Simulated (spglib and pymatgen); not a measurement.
A powder of Nb3SnS6 is hexagonal.

Simulated powder pattern, Mo Kα, λ = 0.71073 Å (kinematic, ideal powder, no thermal factors, no anomalous dispersion; the 18 strongest lines at most, above 1 %, up to 2θ = 45°):

```
2θ (°)  I/Imax (%)
------  ----------
5.63            53
8.05            21
9.83            27
11.27           11
13.86           12
13.96           37
14.24           14
15.06           14
17.98          100
19.89          8.0
22.02           12
22.65          9.9
24.30           31
26.71           16
30.39           21
33.46           18
37.17          8.5
39.29           18
```

### Question
Index the lines and give the lattice centring and cell parameters.

### Answer
Centring P, a = b = 5.848 Å, c = 14.474 Å, α = β = 90.00°, γ = 120.00°. Lines: 5.63° (0002), 8.05° (1 0 -1 0), 9.83° (1 0 -1 2), 11.27° (0004), 13.86° (1 0 -1 4), 13.96° (1 1 -2 0), 14.24° (1 1 -2 1), 15.06° (1 1 -2 2), 17.98° (1 1 -2 4), 19.89° (1 1 -2 5), 22.02° (1 1 -2 6), 22.65° (0008), 24.30° (3 0 -3 0), 26.71° (1 1 -2 8), 30.39° (2 2 -4 4), 33.46° (3 0 -3 8), 37.17° (1 1 -2 12), 39.29° (4 1 -5 4). The structure behind the pattern has space group P6₃/mcm (No. 193); the lines alone need not fix it.

Structure: Materials Project mp-9407, relaxed with DFT. By spglib and pymatgen, symprec 0.01 Å.
